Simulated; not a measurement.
# How many bands does the GW gap of AlSe (GaSe type monolayer) need?

Wanted: a G0W0 gap for AlSe (GaSe type monolayer) that is converged in bands and cutoff, or an estimate of the limit.

Calculated with an electronic-structure code; G0W0 on PBE, plane waves, PAW.

## Step 1: Set-up

The cell holds 4 atoms: 2 Al and 2 Se. Cell: a = 3.736 Å, b = 3.736 Å, c = 33.000 Å, α = 90.0°, β = 90.0°, γ = 120.0°. Vacuum lies along c.

The structure was relaxed with PBE-D3(BJ). The runs that relaxed it are not among those shown. The default PAW set here is soft_2. Its files were made with PBE. The Coulomb interaction is cut off across the vacuum.

## Step 2: 237 empty bands, screening to 41 eV

G0W0 replaces the xc potential by the self-energy, built once from these orbitals. Only a window of levels is corrected, while the sums run over the empty bands that the input names.

Input file input.yaml:

```yaml
crystal:
  lattice:
    - [3.7358781178, 0.0, 0.0]
    - [-1.8679390589, 3.2353653554, 0.0]
    - [0.0, 0.0, 33.0]
  atoms:
    - { symbol: Al, position: [0.3333333333, 0.6666666667, 0.5388552639] }
    - { symbol: Al, position: [0.3333333333, 0.6666666667, 0.4611447361] }
    - { symbol: Se, position: [0.6666666667, 0.3333333333, 0.5743951672] }
    - { symbol: Se, position: [0.6666666667, 0.3333333333, 0.4256048328] }
  periodic: [true, true, false]
kpoints:
  mp_grid: { grid: [6, 6, 1] }
hamiltonian:
  xc: pbe
scf:
  occupations: { method: fixed }
gw:
  n_empty_bands: 237
  ecut_chi: 41
  qp_bands: [v2, c2]
  qp_kpoints: band_edges
  screening: { model: contour_deformation }
```

Run with:

```console
> dft run input.yaml --threads 4 --pin off --max-ram 17510MiB --backend cpu --events-out ev --progress --plain --runs-dir out
```

Numbers of over 12 decimals in the logs are rounded to 6 here.

The log of the run:

```text
Engine: dft, aarch64-unknown-linux-gnu
Pseudopotentials: kind: paw
Pseudopotential: Al, paw, valence charge 3, recommended cutoff 420 eV (normal), Al.paw
Pseudopotential: Se, paw, valence charge 16, recommended cutoff 420 eV (normal), Se.paw
Functional definition: PBE
  parameter kappa = 0.804
  parameter beta = 0.066725
  exchange = pbe_x(kappa = kappa, mu = beta*pi^2/3)
  correlation = pbe_c(beta = beta)
Crystal: 4 atoms, lattice volume = 398.869 Å³
Basis set: ecut = 420 eV, 7875 PW (Γ)
Bands: 23, of which v1, the nominal top of the filled ones, is band 19 counted from 1 (18 counted from 0)
Symmetry: 12 space group operations
Space group: P-6m2 (ITA 187), of the structure as read, at distance tolerance 7.4e-5 Å
k-points: 7 of 36 (time reversal used)
Non-local potential: Al, projectors of the file, l = 0: 2, l = 1: 2, l = 2: 1
Non-local potential: Se, projectors of the file, l = 0: 2, l = 1: 2, l = 2: 3, l = 3: 1
PAW form: soft (Blöchl's): semilocal exchange-correlation on the pseudo side does not see the compensation charge
PAW one-centre angular grid: Al, 110 points (default); XC on 64 Gauss nodes
PAW one-centre angular grid: Se, 590 points (default); XC on 64 Gauss nodes
Initial density: superposition of atomic densities (neutral atoms: chi_scale 0, normalization atom), corrected by the library's trained network
Initial wavefunctions: pseudopotential atomic-orbital guess
Functional: x = pbe(κ = 0.804, μ = 0.219515), c = pbe(β = 0.066725)
SCF iter   1: F=—  HF=-12016.021970 eV  |F-HF|=—  |Δ(HF+E_count)|=         —  Δρ=1.01e-3  dr2=1.02e-2  ethr=1.77e-3  ⟨swp⟩=7.3  Hψ=783  notcnv=0  defer=11
preconditioner: auto → Resta (q_TF=auto, 1.844 Å⁻¹)  ε∞=1.8  [insulator: Δε(μ)=2.046 eV  Ē_g=8.887 eV  n_scr=18 (ndim 8)  ℏωp=7.9 eV  f_vac=0.734  ε∞_Penn≈1.8  vacuum switching on, ρ_ref=5.7e-3 e/Å³]
SCF iter   2: F=—  HF=-12016.018695 eV  |F-HF|=—  |Δ(HF+E_count)|=   3.27e-3  Δρ=4.07e-4  dr2=1.84e-3  ethr=2.68e-5  ⟨swp⟩=4.0  Hψ=360  notcnv=0  defer=14
SCF iter   3: F=—  HF=-12016.018675 eV  |F-HF|=—  |Δ(HF+E_count)|=   2.02e-5  Δρ=2.21e-4  dr2=3.49e-4  ethr=4.84e-6  ⟨swp⟩=3.1  Hψ=285  notcnv=0  defer=14
SCF iter   4: F=—  HF=-12016.018787 eV  |F-HF|=—  |Δ(HF+E_count)|=   1.13e-4  Δρ=1.12e-4  dr2=6.10e-5  ethr=9.18e-7  ⟨swp⟩=2.3  Hψ=225  notcnv=0  defer=14
SCF iter   5: F=—  HF=-12016.018827 eV  |F-HF|=—  |Δ(HF+E_count)|=   3.96e-5  Δρ=2.90e-5  dr2=5.26e-6  ethr=1.61e-7  ⟨swp⟩=3.1  Hψ=262  notcnv=0  defer=14
SCF iter   6: F=—  HF=-12016.018830 eV  |F-HF|=—  |Δ(HF+E_count)|=   3.33e-6  Δρ=5.78e-6  dr2=2.22e-7  ethr=1.38e-8  ⟨swp⟩=3.7  Hψ=314  notcnv=0  defer=14
SCF iter   7: F=-12016.018831 eV  HF=-12016.018831 eV  |F-HF|=4.49e-9  |Δ(HF+E_count)|=   2.21e-7  Δρ=7.75e-7  dr2=9.36e-9  ethr=2.63e-10  ⟨swp⟩=11.9  Hψ=852  notcnv=0
SCF 1 converged in 7 iterations: F = -12016.018831 eV  dr2 = 9.36e-9
  greatest PAW one-centre occupation: 1.000 electrons in one spin orbital (limit 2), on the Se atom at site 3 (counted from 0), in its partial waves of l = 2
NSCF: frozen V_eff on 7 k-points
G₀W₀ screening: q 1/7
[... further progress lines ...]
SCF converged after 7 iterations
Free energy (F): -12016.018831 eV
Harris-Foulkes:  -12016.018831 eV  (|F-HF|=4.49e-9)
Internal energy: -12016.018831 eV  (E = F + TS)
E sigma→0 (E₀):  -12016.018831 eV
Fermi energy:    -5.872332 eV
--- Per-component energies (eV) ---
  E_band       = -1242.729923
  E_kinetic    = 282.471981
  E_local      = -65790.134687  (includes V_loc(G=0)·N_el)
  E_nonlocal   = -1171.252281
  E_hartree    = 32629.067445
  E_xc         = -287.532679
  E_vxc        = -253.693560  (∫ρ·V_xc dr)
  E_paw        = -4756.725610  (= ΣΔE_a)
  E_vpaw       = 431.739126  (= ΣTr[D̂ρ^β])
  E_aug_tail   = -0.001183  (compensation charges beyond the density's cutoff)
  E_ewald      = 27078.088183
  E_smearing   = -0.000000  (= −TS)
  E_closure    = -0.000000  (closes the sum)
  Σ components = -12016.018831   (vs F -12016.018831, Δ=0.00e0)
--- Band table (eV; the first three rows and the last of 7) ---
  k-point 0: bands = [... 15 lower, -6.5619, -6.4936, -6.4936, -6.0294, -2.8763, -2.1955, -0.7155, -0.7155]
  k-point 1: bands = [... 15 lower, -7.8548, -6.9222, -6.8322, -5.8723, -2.1325, -1.8715, -0.6654, -0.4744]
  k-point 2: bands = [... 15 lower, -7.8982, -7.4906, -7.3765, -6.1407, -3.4646, -2.3115, -1.2260, -1.1528]
  k-point 6: bands = [... 15 lower, -9.4901, -7.9590, -7.3095, -6.8147, -3.7877, -1.6034, -1.5517, -0.5429]
--- G₀W₀: contour deformation, 6 samples at zero and on the imaginary axis and 2 off it, 36 q-points, 237 empty bands' worth ---
  eigenvalues of the whole cell's RPA ε∞ on this k-mesh (on a slab, of 1 + 4πα/V) = 1.1974, 2.5254, 2.5254; static W/v taken at q = 0 is 0.567728
  bands read: the sum over 256 bands ends inside a degenerate multiplet in 1 slot, whose members it reads at an even weight; the widest, k=0: bands 256 to 257 (counted from 1) at 1/2 each
  gw.qp_kpoints: band_edges: 7 of 7 stored k-points solved, in 1 pass; an edge of the gap read off the rows below is read off those points alone
    ik  band        ε_KS         Σx   Σc(E_QP)       V_xc       Z   E_QP_lin       E_QP  E_QP is
     0    18     -6.4936   -17.7042     2.0104   -15.2136  0.7630    -6.9783    -6.9738  root
     0    19     -6.0294   -14.6957     1.6547   -12.4239  0.7570    -6.6550    -6.6464  root
     0    20     -2.8763    -8.2990    -3.2152   -12.4228  0.7886    -1.9524    -1.9677  root
     0    21     -2.1955    -7.8203    -3.5253   -12.2915  0.7815    -1.2316    -1.2497  root
     1    18     -6.8322   -17.4940     2.0805   -14.8930  0.7589    -7.3583    -7.3526  root
     1    19     -5.8723   -15.0034     1.6355   -12.7805  0.7578    -6.4668    -6.4597  root
     1    20     -2.1325    -6.1095    -3.6117   -10.4820  0.7659    -1.3541    -1.3716  root
     1    21     -1.8715    -8.1366    -3.3646   -12.4335  0.7773    -0.9178    -0.9391  root
     2    18     -7.3765   -17.3130     2.2376   -14.4973  0.7514    -7.9625    -7.9545  root
     2    19     -6.1407   -15.0104     1.6555   -12.7690  0.7528    -6.7341    -6.7266  root
     2    20     -3.4646    -6.1251    -3.1733    -9.9416  0.7777    -2.8135    -2.8214  root
     2    21     -2.3115    -7.2748    -3.4405   -11.5859  0.7783    -1.4252    -1.4410  root
     3    18     -7.5446   -16.8170     2.4345   -13.7366  0.7336    -8.2037    -8.1904  root
     3    19     -6.8350   -14.0748     1.7129   -11.7212  0.7426    -7.4876    -7.4757  root
     3    20     -3.8161    -6.7151    -2.9426   -10.2777  0.7784    -3.1895    -3.1961  root
     3    21     -2.6926    -7.4439    -3.3056   -11.6094  0.7812    -1.8185    -1.8328  root
     4    18     -7.6958   -16.8696     2.2499   -14.0146  0.7461    -8.3110    -8.3008  root
     4    19     -5.9240   -15.2184     1.6415   -13.0064  0.7559    -6.5012    -6.4945  root
     4    20     -2.4930    -6.3935    -3.3758   -10.4660  0.7632    -1.7809    -1.7963  root
     4    21     -1.3840    -5.0402    -3.6411    -9.3655  0.7581    -0.7032    -0.6997  root
     5    18     -7.5123   -16.7826     2.4307   -13.6972  0.7348    -8.1805    -8.1670  root
     5    19     -6.5293   -14.5956     1.6906   -12.2911  0.7475    -7.1523    -7.1431  root
     5    20     -3.3656    -6.4852    -3.0341   -10.1407  0.7718    -2.7366    -2.7442  root
     5    21     -1.7669    -7.5257    -3.3759   -11.7738  0.7709    -0.8761    -0.8946  root
     6    18     -7.3095   -16.9920     2.3864   -13.9690  0.7386    -7.9577    -7.9460  root
     6    19     -6.8147   -14.2093     1.7577   -11.8116  0.7412    -7.4663    -7.4547  root
     6    20     -3.7877    -5.6335    -3.0375    -9.2288  0.7757    -3.2243    -3.2299  root
     6    21     -1.6034    -6.1981    -3.5120   -10.4480  0.7542    -0.8573    -0.8655  root
```

Run time: 97 s. Hardware: 4 threads of Arm Neoverse V1, shared host; peak memory 2.4 GiB.

In the SCF lines HF is the Harris–Foulkes energy and dr2 the Hartree energy of the density residual, in eV; the loop may stop once dr2 is under the threshold and the program's other checks hold. Hψ counts applications of the Hamiltonian.

Numbers from this step:

* bands summed: 256
* plane waves in the screening matrix: 197
* q-points in the mesh: 36
* G0W0 gap on the mesh: 3.230 eV
* k of the valence top: 0, 0.1667, 0
* k of the conduction bottom: 0.3333, 0.3333, 0
* starting gap on the mesh: 2.056 eV
* Z at the valence top: 0.7578
* Z at the conduction bottom: 0.7757
* least direct G0W0 gap on the computed points: 3.905 eV

The gap on the mesh goes from 2.06 eV to 3.23 eV, a correction of +1.17 eV, though a band edge has moved to another state.

## Step 3: 588 empty bands, screening to 75 eV

Bands and screening cutoff are moved together, since each hides the error of the other.

input.yaml: that of step 2 with these lines changed.

```diff
@@ -17,5 +17,6 @@
   occupations: { method: fixed }
+  convergence: { dr2_threshold: 1.0e-10 }
 gw:
-  n_empty_bands: 237
-  ecut_chi: 41
+  n_empty_bands: 588
+  ecut_chi: 75.0
   qp_bands: [v2, c2]
```

The log of the run:

```text
[...]
Crystal: 4 atoms, lattice volume = 398.869 Å³
Basis set: ecut = 420 eV, 7875 PW (Γ)
Bands: 23, of which v1, the nominal top of the filled ones, is band 19 counted from 1 (18 counted from 0)
[... 1 set-up line left out ...]
[...]
k-points: 7 of 36 (time reversal used)
[...]
SCF iter   1: F=—  HF=-12016.021970 eV  |F-HF|=—  |Δ(HF+E_count)|=         —  Δρ=1.01e-3  dr2=1.02e-2  ethr=1.77e-3  ⟨swp⟩=7.3  Hψ=783  notcnv=0  defer=11
[...]
SCF iter   9: F=-12016.018831 eV  HF=-12016.018831 eV  |F-HF|=1.82e-11  |Δ(HF+E_count)|=  3.13e-10  Δρ=2.79e-8  dr2=1.23e-11  ethr=1.00e-12  ⟨swp⟩=12.0  Hψ=854  notcnv=0
SCF 1 converged in 9 iterations: F = -12016.018831 eV  dr2 = 1.23e-11
[...]
NSCF: frozen V_eff on 7 k-points
WARN: eigensolver did not converge (k=0): 2 band(s) unlocked after 6 eigensolves, warm-restarted (20 sweeps on the last) at ethr=1.05e-11 eV (storage-precision floor; scheduled 1.00e-12 eV) (lowest unlocked band 610, counted from 0; max residual 5.12e-4 eV among the unlocked bands, 5.12e-4 eV over every band; other slots of this pass that fall short are told together in one closing line; warning suppressed until the next SCF loop or pass starts)
G₀W₀ screening: q 1/7
[... further progress lines ...]
SCF converged after 9 iterations
Free energy (F): -12016.018831 eV
[...]
Internal energy: -12016.018831 eV  (E = F + TS)
E sigma→0 (E₀):  -12016.018831 eV
Fermi energy:    -5.872362 eV
[...]
--- Band table (eV; the first three rows and the last of 7) ---
  k-point 0: bands = [... 15 lower, -6.5619, -6.4936, -6.4936, -6.0295, -2.8763, -2.1956, -0.7155, -0.7155]
  k-point 1: bands = [... 15 lower, -7.8548, -6.9222, -6.8322, -5.8724, -2.1325, -1.8716, -0.6654, -0.4745]
  k-point 2: bands = [... 15 lower, -7.8982, -7.4907, -7.3765, -6.1407, -3.4647, -2.3115, -1.2260, -1.1529]
  k-point 6: bands = [... 15 lower, -9.4901, -7.9590, -7.3095, -6.8147, -3.7877, -1.6034, -1.5517, -0.5429]
[...]
band pass: the eigensolver left bands unlocked in 1 slot; of largest residual, k=0: 1 band unlocked, the lowest band 611 (counted from 1), max residual 1.89e-4 eV over all its bands; `*` marks the rows of those k-points, and any row can be off: every row's sums read bands of every k-point
[...]
0    18     -6.4936   -17.7042     1.6851   -15.2136  0.7580    -7.3123    -7.2991  root *
     0    19     -6.0295   -14.6957     1.4068   -12.4239  0.7527    -6.9124    -6.8944  root *
     0    20     -2.8763    -8.2990    -3.3765   -12.4228  0.7861    -2.1191    -2.1289  root *
     0    21     -2.1956    -7.8203    -3.7002   -12.2915  0.7793    -1.4128    -1.4245  root *
     1    18     -6.8322   -17.4940     1.7699   -14.8930  0.7542    -7.6784    -7.6632  root
     1    19     -5.8724   -15.0034     1.3699   -12.7805  0.7535    -6.7413    -6.7253  root
     1    20     -2.1325    -6.1095    -3.7668   -10.4820  0.7645    -1.5164    -1.5268  root
     1    21     -1.8716    -8.1366    -3.5507   -12.4335  0.7746    -1.1125    -1.1254  root
     2    18     -7.3765   -17.3130     1.9471   -14.4973  0.7471    -8.2644    -8.2451  root
     2    19     -6.1407   -15.0105     1.3914   -12.7690  0.7488    -7.0076    -6.9907  root
     2    20     -3.4647    -6.1251    -3.3102    -9.9416  0.7764    -2.9537    -2.9584  root
     2    21     -2.3115    -7.2748    -3.6176   -11.5859  0.7762    -1.6086    -1.6181  root
[...]
6    18     -7.3095   -16.9920     2.1285   -13.9690  0.7336    -8.2284    -8.2039  root
     6    19     -6.8147   -14.2093     1.5213   -11.8116  0.7386    -7.7152    -7.6911  root
     6    20     -3.7877    -5.6335    -3.1594    -9.2288  0.7749    -3.3485    -3.3518  root
     6    21     -1.6034    -6.1982    -3.6762   -10.4481  0.7514    -1.0264    -1.0297  root
```

Run time: 10 min. Hardware: 4 threads; peak memory 6.6 GiB; 40 min of CPU time.

This step gave:

| Item | Value |
| --- | --- |
| bands summed | 607 |
| plane waves in the screening matrix | 617 |
| q-points in the mesh | 36 |
| G0W0 gap on the mesh | 3.373 eV |
| k of the valence top | 0, 0.1667, 0 |
| k of the conduction bottom | 0.3333, 0.3333, 0 |
| starting gap on the mesh | 2.056 eV |
| Z at the valence top | 0.7535 |
| Z at the conduction bottom | 0.7749 |
| least direct G0W0 gap on the computed points | 4.032 eV |

Against the run with 6×6×1 mesh, 237 empty bands, screening to 41 eV, the gap moves by +0.14 eV.

## Step 4: Convergence and cost

Times are wall times on 4 threads of Arm Neoverse V1, shared host, good to a factor of about two.

| mesh | files | frequency | bands summed | cutoff (eV) | start (eV) | G0W0 (eV) | time | host memory (GiB) |
| --- | --- | --- | --- | --- | --- | --- | --- | --- |
| 6×6×1 | default PAW | contour deformation | 256 | 41 | 2.056 | 3.230 | 97 s | 2.4 |
| 6×6×1 | default PAW | contour deformation | 607 | 75 | 2.056 | 3.373 | 10 min | 6.6 |

How the two edges are built up, in eV (the quasiparticle level is the starting level plus Σx plus Σc less Vxc):

| run | edge | start | Σx | Σc | Vxc | Z | QP |
| --- | --- | --- | --- | --- | --- | --- | --- |
| 256 bands | valence top | -5.87 | -15.00 | 1.64 | -12.78 | 0.76 | -6.46 |
| 256 bands | conduction bottom | -3.79 | -5.63 | -3.04 | -9.23 | 0.78 | -3.23 |
| 607 bands | valence top | -5.87 | -15.00 | 1.37 | -12.78 | 0.75 | -6.73 |
| 607 bands | conduction bottom | -3.79 | -5.63 | -3.16 | -9.23 | 0.77 | -3.35 |

 Where G0W0 reorders the edges (256 bands and 607 bands), the two states listed lie further apart at the start than the starting gap.

## Step 5: What came out

```json
{"256 bands, 41 eV": "3.230 eV", "607 bands, 75 eV": "3.373 eV", "estimated limit in bands and cutoff": "3.48 eV", "mesh and start": "6×6×1, PBE"}
```

**Reading.** A line in one over the bands through the two rungs gives 3.48 eV, +0.10 eV from the top rung; with two points alone it is an unchecked estimate. The rungs stand 0.25 eV (256 bands) and 0.10 eV (607 bands) from it. From 256 to 607 bands the gap moves by +0.14 eV while the time grows 6.2-fold. Σc changes by −0.27 eV at the valence top and −0.12 eV at the conduction bottom, so the valence edge carries most of the change. The mesh in the plane is coarse for a sheet; gap and any exciton binding can still move on denser ones. The many-body steps are scalar-relativistic: spin-orbit coupling is not in them.

[Paths, hosts, dates, memory and timing lines, banners, echoed tables and standing remarks are left out of the program output.]

[Logs are printed without paths, hosts, clocks, repeated set-up lines and the standing remarks that a program may print on its own settings, such as how far it seeks lower states.]

[Runs of the session that timed out or met a known fault of the program may be left out.]

[Cells called generated may have been cut or substituted from an entry of the Crystallography Open Database or the Materials Project.]

[Hosts, paths, dates, database ids (printed as entryN), source tags and the programs' standing remarks are cut or masked in the printed files.]
